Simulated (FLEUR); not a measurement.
# NdAgSn: which magnetic order is lowest, part 2 of 3

Does NdAgSn prefer parallel or opposed moments?

FLEUR MaX-R8.1; PBE with U = 6.7 eV, J = 0.7 eV on Nd f; all-electron FLAPW, Dirac cores, scalar-relativistic bands. The settings are cheaper than careful work needs.

So far. Step 2 (Order 1, typed as ferro ++): After 59 cycles the largest moment stands at 3.06 μB.

### 3. Run 2 (antiferro +-)

Another pattern of signs weighs the neighbour shells otherwise.

inp.xml reads:

```
<?xml version="1.0" encoding="UTF-8" standalone="no"?>
<fleurInput fleurInputVersion="0.39">
   <comment>
      NdAgSn
   </comment>
   <calculationSetup>
      <cutoffs Kmax="2.88" Gmax="8.6" GmaxXC="8.6" numbands="0"/>
      <scfLoop itmax="130" minDistance="0.0001" maxIterBroyd="15" imix="Anderson" alpha="0.05" precondParam="0.0" spinf="2.0" sdNocoIR="T"/>
      <coreElectrons ctail="T" frcor="F" kcrel="0" coretail_lmax="0"/>
      <xcFunctional name="pbe" relativisticCorrections="F"/>
      <magnetism jspins="2"/>
      <soc l_soc="F" theta="0.0" phi="0.0" spav="F"/>
      <expertModes spex="0" secvar="F"/>
      <geometryOptimization l_f="F" forcealpha="1.0" forcemix="BFGS" epsdisp="0.00001" epsforce="0.00001"/>
      <ldaU l_linMix="F" mixParam="0.05" spinf="1.0"/>
   </calculationSetup>
   <cell>
      <bzIntegration valenceElectrons="90.0" mode="hist" fermiSmearingEnergy="0.00183747">
         <kPointListSelection listName="default-1"/>
         <xi:include xmlns:xi="http://www.w3.org/2001/XInclude" href="kpts.xml"> </xi:include>
      </bzIntegration>
      <xi:include xmlns:xi="http://www.w3.org/2001/XInclude" href="sym.xml"> </xi:include>
      <bulkLattice scale="1.0">
         <bravaisMatrix>
            <row-1>    9.0409765100631496     0.0000000000377945     0.0000000000000000</row-1>
            <row-2>   -4.5204882550693695     7.8297153327205162     0.0000000000000000</row-2>
            <row-3>    0.0000000000000000     0.0000000000000000    14.5220729683006766</row-3>
         </bravaisMatrix>
      </bulkLattice>
   </cell>
   <atomSpecies>
      <species name="Neodymium 3.001" element="Nd" atomicNumber="60">
         <mtSphere radius="2.8" gridPoints="925" logIncrement="0.014"/>
         <atomicCutoffs lmax="10" lnonsphr="8"/>
         <electronConfig flipSpins="F">
            <coreConfig>(1s1/2) (2s1/2) (2p1/2) (2p3/2) (3s1/2) (3p1/2) (3p3/2) (4s1/2) (3d3/2) (3d5/2) (4p1/2) (4p3/2) (4d3/2) (4d5/2)</coreConfig>
            <valenceConfig>(5s1/2) (5p1/2) (5p3/2) (6s1/2) (4f5/2) (4f7/2)</valenceConfig>
            <stateOccupation state="(4f5/2)" spinUp="1.2147857142857" spinDown="0.4995"/>
            <stateOccupation state="(4f7/2)" spinUp="2.2857142857143" spinDown="0.0"/>
         </electronConfig>
         <energyParameters s="6" p="6" d="5" f="4"/>
         <ldaU l="3" U="6.7" J="0.7" l_amf="F"/>
         <lo type="SCLO" l="0" n="5" eDeriv="0"/>
         <lo type="SCLO" l="1" n="5" eDeriv="0"/>
      </species>
      <species name="Neodymium -3.001" element="Nd" atomicNumber="60">
         <mtSphere radius="2.8" gridPoints="925" logIncrement="0.014"/>
         <atomicCutoffs lmax="10" lnonsphr="8"/>
         <electronConfig flipSpins="F">
            <coreConfig>(1s1/2) (2s1/2) (2p1/2) (2p3/2) (3s1/2) (3p1/2) (3p3/2) (4s1/2) (3d3/2) (3d5/2) (4p1/2) (4p3/2) (4d3/2) (4d5/2)</coreConfig>
            <valenceConfig>(5s1/2) (5p1/2) (5p3/2) (6s1/2) (4f5/2) (4f7/2)</valenceConfig>
            <stateOccupation state="(4f5/2)" spinUp="0.4995" spinDown="1.2147857142857"/>
            <stateOccupation state="(4f7/2)" spinUp="0.0" spinDown="2.2857142857143"/>
         </electronConfig>
         <energyParameters s="6" p="6" d="5" f="4"/>
         <ldaU l="3" U="6.7" J="0.7" l_amf="F"/>
         <lo type="SCLO" l="0" n="5" eDeriv="0"/>
         <lo type="SCLO" l="1" n="5" eDeriv="0"/>
      </species>
      <species name="Silver (Ag)" element="Ag" atomicNumber="47">
         <mtSphere radius="2.61" gridPoints="863" logIncrement="0.015"/>
         <atomicCutoffs lmax="10" lnonsphr="8"/>
         <electronConfig flipSpins="F">
            <coreConfig>(1s1/2) (2s1/2) (2p1/2) (2p3/2) (3s1/2) (3p1/2) (3p3/2) (4s1/2) (3d3/2) (3d5/2)</coreConfig>
            <valenceConfig>(4p1/2) (4p3/2) (5s1/2) (4d3/2) (4d5/2)</valenceConfig>
            <stateOccupation state="(5s1/2)" spinUp="0.500000" spinDown="0.500000"/>
         </electronConfig>
         <energyParameters s="5" p="5" d="4" f="4"/>
         <lo type="SCLO" l="1" n="4" eDeriv="0"/>
      </species>
      <species name="Tin (Sn)" element="Sn" atomicNumber="50">
         <mtSphere radius="2.61" gridPoints="863" logIncrement="0.015"/>
         <atomicCutoffs lmax="10" lnonsphr="8"/>
         <electronConfig flipSpins="F">
            <coreConfig>(1s1/2) (2s1/2) (2p1/2) (2p3/2) (3s1/2) (3p1/2) (3p3/2) (4s1/2) (3d3/2) (3d5/2) (4p1/2) (4p3/2)</coreConfig>
            <valenceConfig>(5s1/2) (4d3/2) (4d5/2) (5p1/2) (5p3/2)</valenceConfig>
            <stateOccupation state="(5p1/2)" spinUp="0.333333" spinDown="0.333333"/>
            <stateOccupation state="(5p3/2)" spinUp="0.666667" spinDown="0.666667"/>
         </electronConfig>
         <energyParameters s="5" p="5" d="5" f="4"/>
         <lo type="SCLO" l="2" n="4" eDeriv="0"/>
      </species>
   </atomSpecies>
   <atomGroups>
      <atomGroup species="Neodymium 3.001">
         <relPos label="                   1">.0000000000 .0000000000 -.2378206600</relPos>
         <force calculate="T" relaxXYZ="TTT"/>
      </atomGroup>
      <atomGroup species="Neodymium -3.001">
         <relPos label="                   2">.0000000000 .0000000000 .2621793400</relPos>
         <force calculate="T" relaxXYZ="TTT"/>
      </atomGroup>
      <atomGroup species="Silver (Ag)">
         <relPos label="                   3">-1.000/3.000 1.000/3.000 -.0435494300</relPos>
         <force calculate="T" relaxXYZ="TTT"/>
      </atomGroup>
      <atomGroup species="Silver (Ag)">
         <relPos label="                   4">1.000/3.000 -1.000/3.000 .4564505700</relPos>
         <force calculate="T" relaxXYZ="TTT"/>
      </atomGroup>
      <atomGroup species="Tin (Sn)">
         <relPos label="                   5">1.000/3.000 -1.000/3.000 .0413700900</relPos>
         <force calculate="T" relaxXYZ="TTT"/>
      </atomGroup>
      <atomGroup species="Tin (Sn)">
         <relPos label="                   6">-1.000/3.000 1.000/3.000 -.4586299100</relPos>
         <force calculate="T" relaxXYZ="TTT"/>
      </atomGroup>
   </atomGroups>
   <output dos="F" band="F" slice="F">
      <bandDOS minEnergy="-.5*Htr" maxEnergy="0.5*Htr" sigma="0.015" storeEVData="T"/>
      <plotting iplot="0" polar="F">
         <plot TwoD="T" vec1="  1.0  0.0  0.0" vec2="  0.0  1.0  0.0" vec3="  0.0  0.0  1.0" zero="  0.0  0.0  0.0" file="plot"/>
      </plotting>
      <moessbauerParams electricFieldGradient="F" isomerShift="F" coreHyperfine="F" valenceHyperfine="F"/>
   </output>
</fleurInput>
```

crystal.txt reads:

```
NdAgSn
&input film=F cartesian=F /
4.78427873350  0.00000000002  0.00000000000
-2.39213936677  4.14330692199  0.00000000000
0.00000000000  0.00000000000  7.68475007000
1.8897261246
1.0 1.0 1.0

6
60 0.00000000000  0.00000000000  0.76217934000 : 3.001
60 0.00000000000  0.00000000000  0.26217934000 : -3.001
47 0.66666666667  0.33333333333  0.95645057000
47 0.33333333333  0.66666666667  0.45645057000
50 0.33333333333  0.66666666667  0.04137009000
50 0.66666666667  0.33333333333  0.54137009000

&kpt div1=4 div2=4 div3=2 gamma=T /
```

On the command line:

```
$ OMP_NUM_THREADS=1 inpgen -f crystal.txt > inpgen.log  # inp.xml is then edited as shown
$ OMP_NUM_THREADS=1 mpirun -n 4 fleur_MPI > fleur.log
```

Log:

```text
[banner, memory and clock lines left out]
Welcome to FLEUR        (www.flapw.de)
      MaX-Release 8.1          (www.max-centre.eu)

 ========== k-point set info ==========
 Selected k-point list: default-1
 k-point list type: mesh
 4 x 4 x 2
 Number of k points: 8

 [... set-up left out ...]
 Iteration:     1   Distance:      19.78443839 me/bohr^3
 Iteration:     2   Distance:      17.30456284 me/bohr^3
 Invalid elements in DFT+U matrix after mixing:
 Reset of history
 Iteration:     3   Distance:      68.05694489 me/bohr^3
 Iteration:     4   Distance:      75.88326352 me/bohr^3
 Iteration:     5   Distance:      47.17883205 me/bohr^3
 Iteration:     6   Distance:      15.17730531 me/bohr^3
 Iteration:     7   Distance:      14.04381125 me/bohr^3
 Iteration:     8   Distance:      13.40863542 me/bohr^3
[... lines left out ...]
[... 110 iterations left out ...]
[... lines left out ...]
 Iteration:   125   Distance:       0.05457329 me/bohr^3
 Iteration:   126   Distance:       0.26450585 me/bohr^3
 Iteration:   127   Distance:       0.29982932 me/bohr^3
 Iteration:   128   Distance:       0.18660385 me/bohr^3
 Iteration:   129   Distance:       0.32358797 me/bohr^3
 Iteration:   130   Distance:       0.22572861 me/bohr^3

 ********************************************************************
 Run finished successfully
 Stop message:
   all done
 ********************************************************************

--- out.xml (last complete iteration) ---
<iteration numberForCurrentRun="  130" overallNumber="  130">
         [... left out ...]
         <bandgap value="0.0135410833" units="eV"/>
         <sumValenceSingleParticleEnergies value="-34.0045295057" units="Htr"/>
         <FermiEnergy value="0.2660230942" units="Htr"/>
         [... left out ...]
         <magneticMomentsInMTSpheres units="muBohr">
            <globalMagMoment atomType="1" vec="0.00000   0.00000   3.46084"/>
            <globalMagMoment atomType="2" vec="0.00000   0.00000  -3.45111"/>
            <globalMagMoment atomType="3" vec="0.00000   0.00000   0.00596"/>
            <globalMagMoment atomType="4" vec="0.00000   0.00000  -0.00573"/>
            <globalMagMoment atomType="5" vec="0.00000   0.00000  -0.01031"/>
            <globalMagMoment atomType="6" vec="0.00000   0.00000   0.01059"/>
         </magneticMomentsInMTSpheres>
         [... left out ...]
         <totalEnergy value="   -42252.8719486738" units="Htr">
            <sumOfEigenvalues value="   -25699.0569316804">
               <coreElectrons value="-25665.0524021747"/>
               <valenceElectrons value="-34.0045295057"/>
            </sumOfEigenvalues>
         [... left out ...]
            <freeEnergy value="-42252.8761795658"/>
            <extrapolationTo0K value="-42252.8740641198"/>
         </totalEnergy>
         <ldaUDensityMatrix>
            <densityMatrixFor spin="1" atomType="1" uIndex="1" l="3" U="6.70000000" J="0.70000000">
               (+0.00701,+0.00000) (+0.00000,+0.00000) (+0.00000,+0.00000) (+0.00005,+0.00021) (+0.00000,+0.00000) (+0.00000,+0.00000) (+0.00003,+0.00000)
               (+0.00000,+0.00000) (+0.70859,+0.00000) (+0.00000,+0.00000) (+0.00000,+0.00000) (+0.00006,+0.03617) (+0.00000,+0.00000) (+0.00000,+0.00000)
[... rest left out ...]
```

It took 3 min on 4 MPI ranks of Intel Xeon 6975P-C (Granite Rapids), shared host; peak memory 0.54 GiB.

The run stopped without converging, so none of its numbers is a property of the system.

After 130 cycles the density distance stands at 0.23 me/bohr³, above the threshold of 0.0001.

### 4. Start 3: no spin polarisation

A spinless run shows what the cell costs with no moments; under a U that can hold a penalty on part-filled orbitals beside the lost exchange.

inp.xml, as its differences from that of step 3:

```diff
@@ -10,3 +10,3 @@
       <xcFunctional name="pbe" relativisticCorrections="F"/>
-      <magnetism jspins="2"/>
+      <magnetism jspins="1"/>
       <soc l_soc="F" theta="0.0" phi="0.0" spav="F"/>
@@ -31,3 +31,3 @@
    <atomSpecies>
-      <species name="Neodymium 3.001" element="Nd" atomicNumber="60">
+      <species name="Neodymium (Nd)" element="Nd" atomicNumber="60">
          <mtSphere radius="2.8" gridPoints="925" logIncrement="0.014"/>
@@ -37,18 +37,4 @@
             <valenceConfig>(5s1/2) (5p1/2) (5p3/2) (6s1/2) (4f5/2) (4f7/2)</valenceConfig>
-            <stateOccupation state="(4f5/2)" spinUp="1.2147857142857" spinDown="0.4995"/>
-            <stateOccupation state="(4f7/2)" spinUp="2.2857142857143" spinDown="0.0"/>
-         </electronConfig>
-         <energyParameters s="6" p="6" d="5" f="4"/>
-         <ldaU l="3" U="6.7" J="0.7" l_amf="F"/>
-         <lo type="SCLO" l="0" n="5" eDeriv="0"/>
-         <lo type="SCLO" l="1" n="5" eDeriv="0"/>
-      </species>
-      <species name="Neodymium -3.001" element="Nd" atomicNumber="60">
-         <mtSphere radius="2.8" gridPoints="925" logIncrement="0.014"/>
-         <atomicCutoffs lmax="10" lnonsphr="8"/>
-         <electronConfig flipSpins="F">
-            <coreConfig>(1s1/2) (2s1/2) (2p1/2) (2p3/2) (3s1/2) (3p1/2) (3p3/2) (4s1/2) (3d3/2) (3d5/2) (4p1/2) (4p3/2) (4d3/2) (4d5/2)</coreConfig>
-            <valenceConfig>(5s1/2) (5p1/2) (5p3/2) (6s1/2) (4f5/2) (4f7/2)</valenceConfig>
-            <stateOccupation state="(4f5/2)" spinUp="0.4995" spinDown="1.2147857142857"/>
-            <stateOccupation state="(4f7/2)" spinUp="0.0" spinDown="2.2857142857143"/>
+            <stateOccupation state="(4f5/2)" spinUp="0.857143" spinDown="0.857143"/>
+            <stateOccupation state="(4f7/2)" spinUp="1.142857" spinDown="1.142857"/>
          </electronConfig>
@@ -84,7 +70,4 @@
    <atomGroups>
-      <atomGroup species="Neodymium 3.001">
+      <atomGroup species="Neodymium (Nd)">
          <relPos label="                   1">.0000000000 .0000000000 -.2378206600</relPos>
-         <force calculate="T" relaxXYZ="TTT"/>
-      </atomGroup>
-      <atomGroup species="Neodymium -3.001">
          <relPos label="                   2">.0000000000 .0000000000 .2621793400</relPos>
@@ -94,5 +77,2 @@
          <relPos label="                   3">-1.000/3.000 1.000/3.000 -.0435494300</relPos>
-         <force calculate="T" relaxXYZ="TTT"/>
-      </atomGroup>
-      <atomGroup species="Silver (Ag)">
          <relPos label="                   4">1.000/3.000 -1.000/3.000 .4564505700</relPos>
@@ -102,5 +82,2 @@
          <relPos label="                   5">1.000/3.000 -1.000/3.000 .0413700900</relPos>
-         <force calculate="T" relaxXYZ="TTT"/>
-      </atomGroup>
-      <atomGroup species="Tin (Sn)">
          <relPos label="                   6">-1.000/3.000 1.000/3.000 -.4586299100</relPos>
```

crystal.txt, as its differences from that of step 3:

```diff
@@ -9,4 +9,4 @@
 6
-60 0.00000000000  0.00000000000  0.76217934000 : 3.001
-60 0.00000000000  0.00000000000  0.26217934000 : -3.001
+60 0.00000000000  0.00000000000  0.76217934000
+60 0.00000000000  0.00000000000  0.26217934000
 47 0.66666666667  0.33333333333  0.95645057000
```

Log:

```text
[banner, memory and clock lines left out]
Welcome to FLEUR        (www.flapw.de)
      MaX-Release 8.1          (www.max-centre.eu)

 ========== k-point set info ==========
 Selected k-point list: default-1
 k-point list type: mesh
 4 x 4 x 2
 Number of k points: 8

 [... set-up left out ...]
 no density matrix found ... skipping LDA+U
 Reset of history
 Iteration:     1   Distance:      52.48141717 me/bohr^3
 Iteration:     2   Distance:      48.84566714 me/bohr^3
 Iteration:     3   Distance:      32.96354467 me/bohr^3
 Iteration:     4   Distance:      33.87452113 me/bohr^3
[...]
<sumOfEigenvalues value="   -25707.7600219484">
               <coreElectrons value="-25673.3106094412"/>
               <valenceElectrons value="-34.4494125072"/>
            </sumOfEigenvalues>
         [... left out ...]
            <freeEnergy value="-42252.7005493118"/>
            <extrapolationTo0K value="-42252.6965759771"/>
         </totalEnergy>
         [... left out ...]
         <ldaUDensityMatrixConvergence>
            <distance spin="1" distance="0.000011"/>
         </ldaUDensityMatrixConvergence>
         <densityConvergence units="me/bohr^3">
            <chargeDensity spin="1" distance="0.0000624665"/>
         </densityConvergence>
      </iteration>
```

Run time: 48 s. Hardware: 4 MPI ranks; peak memory 0.33 GiB.

Read from the output:

| Property | Result |
| --- | --- |
| free energy | -1149754.5546 eV |
| program's band gap on this mesh (in a metal only a level spacing) | 0.001247 eV |
| final state | non-magnetic (no spin polarisation) |

It lies 5343 meV a seeded atom over the first start.

(Part 2 of 3 ends here.)

[Logs and program files are shortened in this print: banners, set-up blocks, solver, clock and traceback lines can be left out without a mark of their own.]

[Logs are printed without paths, hosts, clocks, repeated set-up lines and the standing remarks that a program may print on its own settings, such as how far it seeks lower states.]

[Hosts, paths, dates, database ids (printed as entryN), source tags and the programs' standing remarks are cut or masked in the printed files.]

[Where a cell is said to come from a database of computed structures, the database is the Materials Project.]
